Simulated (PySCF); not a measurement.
Gas-phase reaction: 3 GeCl₃ + C → 3 GeCl₂ + CCl₃

Method: PySCF energies plus ideal-gas RRHO corrections (1 bar). † marks an energy on the PBE0/def2-TZVP geometry and frequencies; other levels use their own. MP2 freezes the core. 6-31G* has spherical d functions here. Open shells (unrestricted): GeCl₃ (multiplicity 2), C (multiplicity 3, electronic degeneracy 9), CCl₃ (multiplicity 2); the rest are closed-shell singlets. Spin-orbit splitting is ignored; it lowers the true energy and changes the entropy of C. B3LYP is the form with VWN-RPA correlation. Ge: all electrons, no relativistic terms. GeCl₃: computed as isolated molecules; such fragments, hydroxides, amides, oligomers or adducts are transient or little studied in the gas. MP2 isn't extrapolated to the basis-set limit; its ΔH°(298 K) is -339.9 kJ in def2-SVP and -358.9 kJ in def2-TZVPP. The harmonic model lacks anharmonicity and excited electronic states, which grow with temperature; levels with a mode under 35 cm⁻¹ are left out.

| level | ΔE electronic, kJ | ΔH°(298 K), kJ | ΔS°(298 K), J/K | ΔG°(2500 K), kJ |
|---|---|---|---|---|
| B3LYP/6-31G* | -448 | -446 | 17 | -433 |
| BLYP/def2-TZVP† | -478 | -476 | 22 | -477 |
| HF/6-31G* | -166 | -163 | 28 | -179 |
| M06-2X/def2-TZVP† | -342 | -340 | 22 | -340 |
| MP2/def2-SVP† | -342 | -340 | 22 | -340 |
| PBE/def2-SVP | -475 | -473 | 15 | -456 |
| PBE/def2-TZVP† | -477 | -475 | 22 | -475 |
| PBE0/def2-QZVP† | -423 | -421 | 22 | -421 |
| LDA/def2-TZVP† | -538 | -536 | 22 | -537 |
| ωB97M-V/def2-TZVP† | -416 | -414 | 22 | -415 |
| ωB97X-V/def2-TZVP† | -400 | -399 | 22 | -399 |
ΔH° is lowest at LDA/def2-TZVP† and highest at HF/6-31G*. No reference value is set beside these.
